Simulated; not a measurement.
**MoSeO (2H monolayer (Janus)): G0W0 under other settings**

A base run on MoSeO (2H monolayer (Janus)), then changed inputs.

Program: an electronic-structure code. Level of theory: G0W0 on LDA, plane waves, PAW; PAW set soft_1. Results are calculated unless marked as measured.

## Step 1: The starting structure

The cell holds 3 atoms: 1 Mo, 1 O and 1 Se. Its edges and angles: a = 3.009 Å, b = 3.009 Å, c = 28.900 Å, α = 90.0°, β = 90.0°, γ = 120.0°. Vacuum lies along c.

The structure was relaxed with LDA. The runs that relaxed it are not among those shown. The Coulomb interaction is cut off across the vacuum.

## Step 2: The base run: 6×6×1 mesh, 204 empty bands, screening to 54 eV, PAW set soft_1 files

G0W0 replaces the xc potential by the self-energy, built once from these orbitals. Only a window of levels is corrected, while the sums run over the empty bands that the input names. This step takes PAW set soft_1 files.

Contents of input.yaml:

```yaml
crystal:
  lattice:
    - [3.0092173086, 0.0, 0.0]
    - [-1.5046086543, 2.6060586348, 0.0]
    - [0.0, 0.0, 28.9]
  atoms:
    - { symbol: Mo, position: [0.3333333333, 0.6666666667, 0.5115069025] }
    - { symbol: O, position: [0.6666666667, 0.3333333333, 0.5492521945] }
    - { symbol: Se, position: [0.6666666667, 0.3333333333, 0.4507478055] }
  periodic: [true, true, false]
kpoints:
  mp_grid: { grid: [6, 6, 1] }
hamiltonian:
  xc: lda
  pseudopotentials: { kind: paw, paw: { folder: soft_1 }, xc_functional: pbe }
scf:
  occupations: { method: fixed }
gw:
  n_empty_bands: 204
  ecut_chi: 54.0
  qp_bands: [v2, c2]
  qp_kpoints: band_edges
  screening: { model: contour_deformation }
```

Run with:

```console
$ dft run input.yaml --threads 4 --pin off --max-ram 17510MiB --backend cpu --events-out ev --progress --plain --runs-dir out
```

Numbers of over 12 decimals in the logs are rounded to 6 here.

The log of the run:

```text
Engine: dft, aarch64-unknown-linux-gnu
Pseudopotentials: kind: paw
Pseudopotential: Mo, paw, valence charge 14, recommended cutoff 420 eV (normal), soft_1/Mo.paw
Pseudopotential: O, paw, valence charge 6, recommended cutoff 420 eV (normal), soft_1/O.paw
Pseudopotential: Se, paw, valence charge 16, recommended cutoff 420 eV (normal), soft_1/Se.paw
Functional definition: SPW92
  exchange = slater_x
  correlation = pw_c
Crystal: 3 atoms, lattice volume = 226.639 Å³
Basis set: ecut = 420 eV, 4309 PW (Γ)
Bands: 22, of which v1, the nominal top of the filled ones, is band 18 counted from 1 (17 counted from 0)
Symmetry: 6 space group operations
Space group: P3m1 (ITA 156), of the structure as read, at distance tolerance 6.1e-5 Å
k-points: 7 of 36 (time reversal used)
Non-local potential: Mo, projectors of the file, l = 0: 3, l = 1: 2, l = 2: 2, l = 3: 1
Non-local potential: O, projectors of the file, l = 0: 2, l = 1: 2, l = 2: 1
Non-local potential: Se, projectors of the file, l = 0: 2, l = 1: 2, l = 2: 3, l = 3: 1
PAW form: soft (Blöchl's): semilocal exchange-correlation on the pseudo side does not see the compensation charge
PAW frozen core: Mo, regenerated for the run's functional, and the local potential with it (the file was generated under x = pbe(κ = 0.804, μ = 0.219515), c = pbe(β = 0.066725))
PAW frozen core: O, regenerated for the run's functional, and the local potential with it (the file was generated under x = pbe(κ = 0.804, μ = 0.219515), c = pbe(β = 0.066725))
PAW frozen core: Se, regenerated for the run's functional, and the local potential with it (the file was generated under x = pbe(κ = 0.804, μ = 0.219515), c = pbe(β = 0.066725))
PAW one-centre angular grid: Mo, 590 points (default); XC on 64 Gauss nodes
PAW one-centre angular grid: O, 110 points (default); XC on 64 Gauss nodes
PAW one-centre angular grid: Se, 590 points (default); XC on 64 Gauss nodes
Initial density: superposition of atomic densities (neutral atoms: chi_scale 0, normalization atom)
Initial wavefunctions: pseudopotential atomic-orbital guess
Functional: x = slater, c = lda
SCF iter   1: F=—  HF=-10785.305940 eV  |F-HF|=—  |Δ(HF+E_count)|=         —  Δρ=6.52e-2  dr2=1.19e1  ethr=3.10e-3  ⟨swp⟩=7.6  Hψ=924  notcnv=0  defer=14
preconditioner: auto → Resta (q_TF=auto, 2.008 Å⁻¹)  ε∞=1.9  [insulator: Δε(μ)=1.968 eV  Ē_g=10.904 eV  n_scr=18 (ndim 8)  ℏωp=10.5 eV  f_vac=0.775  ε∞_Penn≈1.9  vacuum switching on, ρ_ref=8.6e-3 e/Å³]
SCF iter   2: F=—  HF=-10784.181915 eV  |F-HF|=—  |Δ(HF+E_count)|=    1.12e0  Δρ=6.92e-2  dr2=1.42e1  ethr=3.10e-3  ⟨swp⟩=5.1  Hψ=541  notcnv=0  defer=14
SCF iter   3: F=—  HF=-10782.604006 eV  |F-HF|=—  |Δ(HF+E_count)|=    1.58e0  Δρ=1.57e-2  dr2=1.46e0  ethr=3.10e-3  ⟨swp⟩=4.3  Hψ=434  notcnv=0  defer=12
[...]
SCF iter  11: F=-10782.376968 eV  HF=-10782.376968 eV  |F-HF|=2.52e-8  |Δ(HF+E_count)|=   1.00e-8  Δρ=2.31e-6  dr2=2.98e-8  ethr=2.78e-10  ⟨swp⟩=10.9  Hψ=901  notcnv=0
SCF 1 converged in 11 iterations: F = -10782.376968 eV  dr2 = 2.98e-8
[...]
NSCF: frozen V_eff on 7 k-points
G₀W₀ screening: q 1/7
[... further progress lines ...]
SCF converged after 11 iterations
Free energy (F): -10782.376968 eV
Harris-Foulkes:  -10782.376968 eV  (|F-HF|=2.52e-8)
Internal energy: -10782.376968 eV  (E = F + TS)
E sigma→0 (E₀):  -10782.376968 eV
Fermi energy:    -5.503126 eV
--- Per-component energies (eV) ---
  E_band       = -1146.385878
  E_kinetic    = 703.132315
  E_local      = -90987.828311  (includes V_loc(G=0)·N_el)
  E_nonlocal   = -143.768234
  E_hartree    = 45041.776454
  E_xc         = -331.305287
  E_vxc        = -401.619747  (∫ρ·V_xc dr)
  E_paw        = -5296.105420  (= ΣΔE_a)
  E_vpaw       = -399.831592  (= ΣTr[D̂ρ^β])
  E_aug_tail   = 0.000449  (compensation charges beyond the density's cutoff)
  E_ewald      = 40228.933969
  E_core_change = 2.787097  (= ΣΔE_core)
  E_smearing   = -0.000000  (= −TS)
  E_closure    = -0.000000  (closes the sum)
  Σ components = -10782.376968   (vs F -10782.376968, Δ=0.00e0)
--- Band table (eV; the first three rows and the last of 7) ---
  k-point 0: bands = [... 14 lower, -9.4562, -7.2311, -7.2311, -5.5031, -3.3495, -3.3495, -2.3765, -2.3765]
  k-point 1: bands = [... 14 lower, -9.2845, -8.1545, -7.5086, -6.0261, -3.8789, -3.2940, -3.0891, -2.2995]
  k-point 2: bands = [... 14 lower, -10.3896, -8.6464, -7.4805, -6.9085, -4.2699, -3.5828, -2.5659, -1.7139]
  k-point 6: bands = [... 14 lower, -10.4621, -9.7116, -8.5989, -6.7435, -4.6234, -3.1794, -2.2427, -1.7546]
--- G₀W₀: contour deformation, 7 samples at zero and on the imaginary axis and 2 off it, 36 q-points, 204 empty bands' worth ---
  eigenvalues of the whole cell's RPA ε∞ on this k-mesh (on a slab, of 1 + 4πα/V) = 1.1516, 3.8916, 3.8916; static W/v taken at q = 0 is 0.475288
  gw.qp_kpoints: band_edges: 7 of 7 stored k-points solved, in 1 pass; an edge of the gap read off the rows below is read off those points alone
    ik  band        ε_KS         Σx   Σc(E_QP)       V_xc       Z   E_QP_lin       E_QP  E_QP is
     0    17     -7.2311   -21.1055     1.4206   -20.0726  0.7210    -6.8469    -6.8433  root
     0    18     -5.5031   -21.1638     1.4464   -20.0705  0.7153    -5.1521    -5.1500  root
     0    19     -3.3495   -16.7219    -4.1027   -22.0518  0.7089    -2.0662    -2.1224  root
     0    20     -3.3495   -16.7219    -4.1027   -22.0518  0.7089    -2.0662    -2.1224  root
     1    17     -7.5086   -20.5769     1.4731   -19.4355  0.7208    -7.1795    -7.1769  root
     1    18     -6.0261   -21.8720     1.7780   -20.4602  0.7123    -5.6626    -5.6599  root
     1    19     -3.8789   -14.3613    -3.7618   -19.2211  0.7300    -2.7356    -2.7809  root
     1    20     -3.2940   -16.4337    -3.8095   -21.4028  0.7100    -2.0798    -2.1344  root
[...]
6    17     -8.5989   -22.4185     3.4981   -18.9880  0.6917    -8.5314    -8.5312  root
     6    18     -6.7435   -19.8383     0.9534   -19.2830  0.7219    -6.3486    -6.3453  root
     6    19     -4.6234   -16.1670    -3.7586   -21.0827  0.7166    -3.4186    -3.4663  root
     6    20     -3.1794   -14.6817    -4.1328   -19.9253  0.7139    -2.0254    -2.0686  root
```

Run time: 52 s. Hardware: 4 threads of Arm Neoverse V1, shared host; peak memory 1.5 GiB; 3.3 min of CPU time.

In the SCF lines HF is the Harris–Foulkes energy and dr2 the Hartree energy of the density residual, in eV; the loop may stop once dr2 is under the threshold and the program's other checks hold. Hψ counts applications of the Hamiltonian.

This step gave:

| Quantity | Value |
| --- | --- |
| bands summed | 222 |
| plane waves in the screening matrix | 197 |
| q-points in the mesh | 36 |
| G0W0 gap on the mesh | 1.684 eV |
| k of the valence top | 0, 0, 0 |
| k of the conduction bottom | 0.3333, 0.3333, 0 |
| starting gap on the mesh | 0.8797 eV |
| Z at the valence top | 0.7153 |
| Z at the conduction bottom | 0.7166 |
| least direct G0W0 gap on the computed points | 2.879 eV |

The gap on the mesh goes from 0.88 eV to 1.68 eV, a correction of +0.80 eV. Between the two edge states, bare exchange in place of the xc potential would open the gap by 6.01 eV, and correlation takes back 5.21 eV.

## Step 3: Variant: frequency model

input.yaml: that of step 2 with these lines changed.

```diff
@@ -22,2 +22,2 @@
   qp_kpoints: band_edges
-  screening: { model: contour_deformation }
+  screening: { model: godby_needs }
```

The log of the run:

```text
[...]
Crystal: 3 atoms, lattice volume = 226.639 Å³
Basis set: ecut = 420 eV, 4309 PW (Γ)
Bands: 22, of which v1, the nominal top of the filled ones, is band 18 counted from 1 (17 counted from 0)
[... 1 set-up line left out ...]
[...]
k-points: 7 of 36 (time reversal used)
[...]
SCF iter   1: F=—  HF=-10785.305940 eV  |F-HF|=—  |Δ(HF+E_count)|=         —  Δρ=6.52e-2  dr2=1.19e1  ethr=3.10e-3  ⟨swp⟩=7.6  Hψ=924  notcnv=0  defer=14
[...]
SCF iter  11: F=-10782.376968 eV  HF=-10782.376968 eV  |F-HF|=2.52e-8  |Δ(HF+E_count)|=   1.00e-8  Δρ=2.31e-6  dr2=2.98e-8  ethr=2.78e-10  ⟨swp⟩=10.9  Hψ=901  notcnv=0
SCF 1 converged in 11 iterations: F = -10782.376968 eV  dr2 = 2.98e-8
[...]
NSCF: frozen V_eff on 7 k-points
G₀W₀ screening: q 1/7
[... further progress lines ...]
SCF converged after 11 iterations
Free energy (F): -10782.376968 eV
[...]
Internal energy: -10782.376968 eV  (E = F + TS)
E sigma→0 (E₀):  -10782.376968 eV
Fermi energy:    -5.503126 eV
[...]
--- Band table (eV; the first three rows and the last of 7) ---
  k-point 0: bands = [... 14 lower, -9.4562, -7.2311, -7.2311, -5.5031, -3.3495, -3.3495, -2.3765, -2.3765]
  k-point 1: bands = [... 14 lower, -9.2845, -8.1545, -7.5086, -6.0261, -3.8789, -3.2940, -3.0891, -2.2995]
  k-point 2: bands = [... 14 lower, -10.3896, -8.6464, -7.4805, -6.9085, -4.2699, -3.5828, -2.5659, -1.7139]
  k-point 6: bands = [... 14 lower, -10.4621, -9.7116, -8.5989, -6.7435, -4.6234, -3.1794, -2.2427, -1.7546]
--- G₀W₀: ω_p = 39.0355 eV, 36 q-points, 204 empty bands' worth ---
[...]
GN-PPA: 400376/1519693 pairs with Re ω̃² < 0 across q-mesh
[...]
0    17     -7.2311   -21.1055     1.3965   -20.0726  0.7879    -6.8682    -6.8675  root
     0    18     -5.5031   -21.1638     1.4733   -20.0705  0.7828    -5.1238    -5.1231  root
     0    19     -3.3495   -16.7219    -3.9139   -22.0518  0.7821    -1.9201    -1.9336  root
     0    20     -3.3495   -16.7219    -3.9139   -22.0518  0.7821    -1.9201    -1.9336  root
     1    17     -7.5086   -20.5769     1.4331   -19.4355  0.7891    -7.2174    -7.2169  root
     1    18     -6.0261   -21.8720     1.7941   -20.4602  0.7804    -5.6445    -5.6438  root
     1    19     -3.8789   -14.3613    -3.6285   -19.2211  0.7953    -2.6376    -2.6476  root
     1    20     -3.2940   -16.4337    -3.6032   -21.4028  0.7842    -1.9158    -1.9281  root
[...]
6    17     -8.5989   -22.4185     3.4501   -18.9880  0.7763    -8.5793    -8.5793  root
     6    18     -6.7435   -19.8383     0.9038   -19.2830  0.7876    -6.3956    -6.3950  root
     6    19     -4.6234   -16.1670    -3.6097   -21.0827  0.7878    -3.3069    -3.3174  root
     6    20     -3.1794   -14.6817    -3.9701   -19.9253  0.7896    -1.8946    -1.9060  root
```

Elapsed: 49 s, on 4 threads; peak memory 1.5 GiB; 3.1 min of CPU time.

The G0W0 gap on the mesh is 1.806 eV.

Against the base:

```csv
setting,base,variant
frequency model,contour deformation,plasmon pole
```

```csv
quantity,variant,base
starting gap on the mesh,0.880,0.880
G0W0 gap on the mesh,1.806,1.684
least direct G0W0 gap on the computed points,2.996,2.879
Z at the valence top,0.783,0.715
Z at the conduction bottom,0.788,0.717
```

## Step 4: Summary of results

- base: 1.68 eV, 52 s
- frequency model: 1.81 eV, 49 s

What this shows: Frequency model: the gap moves by +0.12 eV. All runs here use a coarse mesh and modest cutoffs; they test settings and are not final values. The mesh in the plane is coarse for a sheet; gap and any exciton binding can still move on denser ones. The many-body steps are scalar-relativistic: spin-orbit coupling is not in them.

[Paths, hosts, dates, memory and timing lines, banners, echoed tables and standing remarks are left out of the program output.]

[Logs are printed without paths, hosts, clocks, repeated set-up lines and the standing remarks that a program may print on its own settings, such as how far it seeks lower states.]

[Runs of the session that timed out or met a known fault of the program may be left out.]

[Cells called generated may have been cut or substituted from an entry of the Crystallography Open Database or the Materials Project.]

[Hosts, paths, dates, database ids (printed as entryN), source tags and the programs' standing remarks are cut or masked in the printed files.]
